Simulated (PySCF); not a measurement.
Gas-phase reaction: 3 BF2 + FO + 2 HBO2 → BF3.H2O + 4 BOF

Method: PySCF energies plus ideal-gas RRHO corrections (1 bar). † marks an energy on the PBE0/def2-TZVP geometry and frequencies; other levels use their own. CCSD(T) freezes the core. 6-31G* has spherical d functions here. Open shells (unrestricted): BF2 (multiplicity 2), FO (multiplicity 2, electronic degeneracy 4); the rest are closed-shell singlets. Spin-orbit splitting is ignored; it lowers the true energy and changes the entropy of FO. B3LYP is the form with VWN-RPA correlation. Adducts (BF3.H2O) have no counterpoise correction, and HF, PBE, BLYP, B3LYP and PBE0 lack dispersion. BF3.H2O: computed as isolated molecules; such fragments, hydroxides, amides, oligomers or adducts are transient or little studied in the gas. CCSD(T) isn't extrapolated to the basis-set limit; its ΔH°(298 K) is -1262.3 kJ in def2-SVP and -1235.8 kJ in def2-TZVPP. The harmonic model lacks anharmonicity and excited electronic states, which grow with temperature; levels with a mode under 35 cm⁻¹ are left out. Internal rotation in BF3.H2O is treated as a harmonic vibration of one conformer, which makes the entropy rough.

ΔH° and ΔS° at 298 K: B3LYP/6-31G* -1208 kJ, -225 J/K; B3LYP/def2-TZVP† -1186 kJ, -223 J/K; CCSD(T)/def2-TZVPP† -1236 kJ, -223 J/K; HF/def2-TZVP† -1003 kJ, -223 J/K.

**Question.** With the heat capacities included, give log10 K (1 bar) at 500, 800, 1400, 2000, 2500 K from B3LYP/6-31G*, B3LYP/def2-TZVP†, CCSD(T)/def2-TZVPP†, HF/def2-TZVP†.

**Answer.** 
```json
[
 {"T (K)": "500", "B3LYP/6-31G*": "114.6", "B3LYP/def2-TZVP†": "112.3", "CCSD(T)/def2-TZVPP†": "117.5", "HF/def2-TZVP†": "93.2"},
 {"T (K)": "800", "B3LYP/6-31G*": "67.5", "B3LYP/def2-TZVP†": "66.1", "CCSD(T)/def2-TZVPP†": "69.3", "HF/def2-TZVP†": "54.1"},
 {"T (K)": "1400", "B3LYP/6-31G*": "34.1", "B3LYP/def2-TZVP†": "33.3", "CCSD(T)/def2-TZVPP†": "35.1", "HF/def2-TZVP†": "26.4"},
 {"T (K)": "2000", "B3LYP/6-31G*": "20.9", "B3LYP/def2-TZVP†": "20.3", "CCSD(T)/def2-TZVPP†": "21.6", "HF/def2-TZVP†": "15.5"},
 {"T (K)": "2500", "B3LYP/6-31G*": "14.8", "B3LYP/def2-TZVP†": "14.4", "CCSD(T)/def2-TZVPP†": "15.4", "HF/def2-TZVP†": "10.5"}
]
```
